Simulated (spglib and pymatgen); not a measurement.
A powder of Sm(SiNi)₂ is tetragonal.

Simulated powder pattern, Cu Kα, λ = 1.54184 Å (kinematic, ideal powder, no thermal factors, no anomalous dispersion; the 18 strongest lines at most, above 1 %, up to 2θ = 90°):

```csv
2θ (°),I/Imax (%)
24.14,46
31.66,5.7
36.08,52
36.97,100
37.70,15
45.38,41
52.05,12
53.17,15
59.30,24
60.42,15
66.13,13
67.57,18
72.44,12
77.71,5.5
78.24,21
78.70,6.6
80.50,3.6
89.76,3.6
```

Task: Index the lines and give the lattice centring and cell parameters.

Result: Centring I, a = 3.997 Å, b = 3.997 Å, c = 9.545 Å, α = 90.00°, β = 90.00°, γ = 90.00°. Lines: 24.14° (101), 31.66° (110), 36.08° (103), 36.97° (112), 37.70° (004), 45.38° (200), 52.05° (211), 53.17° (105), 59.30° (213), 60.42° (204), 66.13° (220), 67.57° (116), 72.44° (215), 77.71° (303), 78.24° (312), 78.70° (224), 80.50° (008), 89.76° (305). The structure behind the pattern has space group I4/mmm (No. 139); the lines alone need not fix it.

Coordinates from mp-3939 of the Materials Project (computed, not measured). Worked out with spglib and pymatgen to 0.01 Å.
